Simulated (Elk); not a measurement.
A self-consistent single point of Cd (Im-3m, 1 atom in the cell) with Elk.

Computed with Elk with PBE, all-electron FP-LAPW, Elk's shipped species files, LAPW+lo basis.

```yaml
crystal:
  lattice:
    - [-1.75473, 1.75473, 1.75473]
    - [1.75473, -1.75473, 1.75473]
    - [1.75473, 1.75473, -1.75473]
  atoms:
    - { symbol: Cd, position: [0.00000, 0.00000, 0.00000] }
```

Reference input (self-consistent single point, DFT, PBE, all-electron FP-LAPW, Elk's shipped species files, LAPW+lo basis): xctype = 20; rgkmax = 7.5; stype = 1; swidth = 0.00367493 Ha; ngridk = 9 9 9; gmaxvr = 14 1/bohr; nxoapwlo = 1. This run's input differs from it in these lines:

```diff
@@ -36,3 +36,3 @@
 ngridk
-  9 9 9
+  15 15 15
```

Output (repeated stretches shortened):

```
│ Self-consistent loop started │
│ Loop number : 1 │
 total energy                :     -5597.20803095
│ Loop number : 2 │
 total energy                :     -5597.27159187
RMS change in Kohn-Sham potential (target) :   0.1030644832     (  0.1000000000E-05)
Absolute change in total energy (target)   :   0.6356092081E-01 (  0.1000000000E-03)
│ Loop number : 3 │
 total energy                :     -5597.26365814
RMS change in Kohn-Sham potential (target) :   0.1021860235     (  0.1000000000E-05)
Absolute change in total energy (target)   :   0.7956501363E-02 (  0.1000000000E-03)
│ Loop number : 4 │
   [... lines left out ...]
Absolute change in total energy (target)   :   0.3871674580E-03 (  0.1000000000E-03)
│ Loop number : 13 │
 total energy                :     -5596.09739635
RMS change in Kohn-Sham potential (target) :   0.1964183839E-06 (  0.1000000000E-05)
Absolute change in total energy (target)   :   0.1140991726E-03 (  0.1000000000E-03)
│ Loop number : 14 │
 total energy                :     -5596.09739098
RMS change in Kohn-Sham potential (target) :   0.3961499133E-07 (  0.1000000000E-05)
Absolute change in total energy (target)   :   0.3389607718E-04 (  0.1000000000E-03)
Convergence targets achieved

│ Loop number : 15 │

Energies :
 Fermi                       :     0.233942113344
 total energy                :     -5596.09739101

Density of states at Fermi energy :    12.02722112
 (states/Hartree/unit cell)

Estimated indirect band gap :   0.3065784358E-02
 from k-point     74 to k-point     82
Estimated direct band gap   :   0.8976515236E-02
 at k-point    101

Charges :
 core                        :    30.00000000
 valence                     :    18.00000000
 interstitial                :    1.365764866
 muffin-tins (core leakage)
  species :    1 (Cd)
   atom    1                 :    46.63423513     (  0.2443866461E-03)
 total in muffin-tins        :    46.63423513
 total calculated charge     :    47.99929575
 total charge                :    48.00000000
 error                       :   0.7042513630E-03

│ Self-consistent loop stopped │
```

The run converged in 15 iterations. The count includes the last loop, which Elk runs after its targets are met. Against the reference run the total energy drops by 7.7 meV/atom.

The starting cell was generated: these elements placed on a structure prototype, without a prior relaxation; it need not be a known phase or ordering of this composition. Values depend on the basis (sphere radii, cutoffs, local orbitals), which need not be converged. The log's line on a gap gives a spacing of levels on this mesh, which the program prints for metals too.
